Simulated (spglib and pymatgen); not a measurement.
Space group P4/mmm (No. 123); a = b = 4.5472 Å, c = 7.4632 Å, α = β = γ = 90.00°

| atom | site | symmetry | x | y | z |
|---|---|---|---|---|---|
| Tb | 1a | 4/mmm | 0.0000 | 0.0000 | 0.0000 |
| In | 4i | 2mm. | 0.0000 | 0.5000 | 0.3079 |
| In | 1c | 4/mmm | 0.5000 | 0.5000 | 0.0000 |
| Co | 1b | 4/mmm | 0.0000 | 0.0000 | 0.5000 |

Task: Do the factor-group analysis of the Γ-point phonons.

Result: Point group 4/mmm, 7 atoms in the primitive cell, 21 modes. Γ = A1g + B1g + 2Eg + 4A2u + B2u + 5Eu. Acoustic: A2u + Eu. IR active: 3A2u + 4Eu. Raman active: A1g + B1g + 2Eg. Silent: B2u. (Labels as in phonopy's character tables, standard setting.)

Task: State what symmetry allows for the dielectric, piezoelectric and elastic tensors.

Result: 
| Property | Value |
|---|---|
| Point group | 4/mmm |
| Centre of inversion | yes |
| Chiral (Sohncke) group | no |
| Spontaneous polarisation | forbidden |
| Dielectric tensor | 2 independent; non-zero ε11, ε22, ε33 |
| Piezoelectric tensor | all zero |
| Elastic tensor | 6 independent; non-zero C11, C12, C13, C22, C23, C33, C44, C55, C66 |

(Cartesian frame: a along x, b in the xy plane; Voigt indices.)

The structure is the DFT-relaxed one (GGA, GGA+U or r2SCAN) of Materials Project entry mp-1206209. Analysis: spglib and pymatgen, 0.01 Å.
